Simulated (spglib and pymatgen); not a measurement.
Space group R-3c, hexagonal axes (No. 167); a = b = 4.767 Å, c = 12.907 Å, α = β = 90.00°, γ = 120.00°

| atom | site | symmetry | x | y | z |
|---|---|---|---|---|---|
| Ni | 6b | -3. | 0.0000 | 0.0000 | 0.0000 |
| F | 18e | .2 | 0.3658 | 0.3658 | 0.2500 |

Q: List all atoms of the conventional cell.

A: 24 atoms, in fractional coordinates:

```json
[
 {"atom": "Ni", "x": "0.0000", "y": "0.0000", "z": "0.0000"},
 {"atom": "Ni", "x": "0.0000", "y": "0.0000", "z": "0.5000"},
 {"atom": "Ni", "x": "0.3333", "y": "0.6667", "z": "0.1667"},
 {"atom": "Ni", "x": "0.3333", "y": "0.6667", "z": "0.6667"},
 {"atom": "Ni", "x": "0.6667", "y": "0.3333", "z": "0.3333"},
 {"atom": "Ni", "x": "0.6667", "y": "0.3333", "z": "0.8333"},
 {"atom": "F", "x": "0.0000", "y": "0.3658", "z": "0.7500"},
 {"atom": "F", "x": "0.0000", "y": "0.6342", "z": "0.2500"},
 {"atom": "F", "x": "0.0325", "y": "0.3333", "z": "0.0833"},
 {"atom": "F", "x": "0.0325", "y": "0.6991", "z": "0.5833"},
 {"atom": "F", "x": "0.3009", "y": "0.3333", "z": "0.5833"},
 {"atom": "F", "x": "0.3009", "y": "0.9675", "z": "0.0833"},
 {"atom": "F", "x": "0.3333", "y": "0.0325", "z": "0.4167"},
 {"atom": "F", "x": "0.3333", "y": "0.3009", "z": "0.9167"},
 {"atom": "F", "x": "0.3658", "y": "0.0000", "z": "0.7500"},
 {"atom": "F", "x": "0.3658", "y": "0.3658", "z": "0.2500"},
 {"atom": "F", "x": "0.6342", "y": "0.0000", "z": "0.2500"},
 {"atom": "F", "x": "0.6342", "y": "0.6342", "z": "0.7500"},
 {"atom": "F", "x": "0.6667", "y": "0.6991", "z": "0.0833"},
 {"atom": "F", "x": "0.6667", "y": "0.9675", "z": "0.5833"},
 {"atom": "F", "x": "0.6991", "y": "0.0325", "z": "0.9167"},
 {"atom": "F", "x": "0.6991", "y": "0.6667", "z": "0.4167"},
 {"atom": "F", "x": "0.9675", "y": "0.3009", "z": "0.4167"},
 {"atom": "F", "x": "0.9675", "y": "0.6667", "z": "0.9167"}
]
```

Structure: Materials Project mp-561428, relaxed with DFT. Analysis: spglib and pymatgen, 0.01 Å.
